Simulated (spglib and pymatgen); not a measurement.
Space group R-3m, hexagonal axes (No. 166); a = 5.8954 Å, b = 5.8954 Å, c = 14.1321 Å, α = 90.00°, β = 90.00°, γ = 120.00°

| atom | site | symmetry | x | y | z |
|---|---|---|---|---|---|
| Tl | 3a | -3m | 0.0000 | 0.0000 | 0.0000 |
| Tl | 3b | -3m | 0.0000 | 0.0000 | 0.5000 |
| Pd | 9d | .2/m | 0.5000 | 0.5000 | 0.5000 |
| S | 6c | 3m | 0.0000 | 0.0000 | 0.2799 |

The cell is strained by +3 % along [010]; perpendicular directions and fractional coordinates are kept.

### Question
Which space group has the crystal after this change?

### Answer
Monoclinic, point group 2/m (order 4, from 12), Pearson symbol mS14. Geometry alone; nothing is said of energy. Sites in one of the equivalent settings:

Space group C2/m (No. 12); a = 10.0174 Å, b = 6.0722 Å, c = 5.8117 Å, α = γ = 90.00°, β = 124.29°

| atom | site | symmetry | x | y | z |
|---|---|---|---|---|---|
| Tl | 2a | 2/m | 0.0000 | 0.0000 | 0.0000 |
| Tl | 2d | 2/m | 0.0000 | 0.5000 | 0.5000 |
| Pd | 4e | -1 | 0.2500 | 0.2500 | 0.0000 |
| Pd | 2c | 2/m | 0.5000 | 0.5000 | 0.5000 |
| S | 4i | m | 0.2201 | 0.5000 | 0.2799 |

Structure: Materials Project mp-1077950, relaxed with DFT. Worked out with spglib and pymatgen to 0.01 Å.
